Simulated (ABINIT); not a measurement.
Short convergence ladders for NiSi2 (I4mm, 3 atoms in the cell)

```
CELL_PARAMETERS angstrom
      0.00000     2.69688     2.69688
      2.69688     0.00000     2.69688
      2.69688     2.69688     0.00000
ATOMIC_POSITIONS crystal
  Si 0.25000 0.25000 0.25000
  Si 0.75000 0.75000 0.75000
  Ni 0.00927 0.00927 0.99073
```

Base method: PBE, norm-conserving pseudopotentials (PseudoDojo nc-sr-05 PBE standard) (plane waves; ABINIT).

Base settings: pseudos = [Si.upf, Ni.upf]; ecut = 49 Ha; occopt = 7; tsmear = 0.1 eV; ngkpt = 4 4 4; nshiftk = 1; shiftk = 0 0 0; potentials = PseudoDojo nc-sr-05 PBE standard; nband = 18; kptopt = 1.

The count of work is k-points × plane waves × bands × iterations; it is no time. 

**The cutoff for other potential files**

Level: DFT, PBE, plane waves, norm-conserving pseudopotentials (PseudoDojo nc-sr-05 PBE stringent).

In this ladder: potentials = PseudoDojo nc-sr-05 PBE stringent.

The second cell is the first with its lattice scaled by 0.98.

The mesh stays at the base's, so the ladder's end is converged at best in this setting alone.

Only quantities that move along the ladder and can be compared are tabulated.

| ecut | free energy less the last step's (meV/atom) | energy of the compressed cell less the first (meV/atom) | pressure (GPa) | largest difference of a force vector from the last step's (eV/Å) | count of work / last |
|---|---|---|---|---|---|
| 23 Ha | 16601.84 | -183.77 | -625.27 | 0.049 | 0.11 |
| 29 Ha | 4349.72 | -15.24 | -254.65 | 0.030 | 0.12 |
| 36 Ha | 576.81 | 51.23 | -51.43 | 0.007 | 0.18 |
| 44 Ha | 22.13 | 50.62 | 1.75 | 0.000 | 0.22 |
| 52 Ha | 1.01 | 50.60 | 5.62 | 0.000 | 0.35 |
| 62 Ha | 0.68 | 50.58 | 5.63 | 0.000 | 0.44 |
| 78 Ha | 0.43 | 50.57 | 5.63 | 0.000 | 0.55 |
| 104 Ha | 0.00 | 50.56 | 5.63 | 0.000 | 1.0 |

Coarsest ecut that holds the forces within 0.02 eV/Å of the last step, with all finer ones: 36 Ha, at 0.18 of the last step's count of work; the step before is off by 0.030 eV/Å.

Coarsest ecut that holds the pressure within 0.1 GPa of the last step, with all finer ones: 52 Ha, at 0.35 of the last step's count of work; the step before is off by 3.9 GPa.

Coarsest ecut that holds the free energy within 2 meV/atom of the last step, with all finer ones: 52 Ha, at 0.35 of the last step's count of work; the step before is off by 22 meV/atom.

The energy difference between the two cells stays within 1 meV/atom of the last step's from 36 Ha on, the total only from 62 Ha on: much of the error is common to both cells and cancels.

At the lowest cutoff the pressure lies 631 GPa under the last step's, the usual sign of Pulay stress in an incomplete plane-wave basis.

**The relaxed cell against the cutoff**

On NiSi2 (Fm-3m, 3 atoms in the cell): atoms on their sites.

In this ladder: ionmov = 2; ntime = 40; tolmxf = 5e-05 Ha/bohr; optcell = 2; dilatmx = 1.08; ecutsm = 0.5 Ha.

The mesh stays at the base's, so the ladder's end is converged at best in this setting alone.

Only quantities that move along the ladder and can be compared are tabulated.

```tsv
ecut	relaxed volume (Å³/atom)	relaxation steps
24 Ha	10.906	10
29 Ha	13.113	10
34 Ha	13.209	7
42 Ha	13.519	5
49 Ha	13.513	4
59 Ha	13.513	4
74 Ha	13.513	4
98 Ha	13.512	4
```

Coarsest ecut that holds the relaxed volume within 0.068 Å³/atom of the last step, with all finer ones: 42 Ha; the step before is off by 0.30 Å³/atom.

At the lowest cutoff the cell relaxes to a volume 19 % smaller than at the highest.

On the base run: the starting cell has typed, rounded lattice constants, without a prior relaxation at this level. Its lattice was rescaled by up to half a per cent. One atom was moved a little off its site on purpose. Spin polarisation is off. Without a gap this mesh is coarse (it stands for a supercell whose shortest vector is 15 Å).
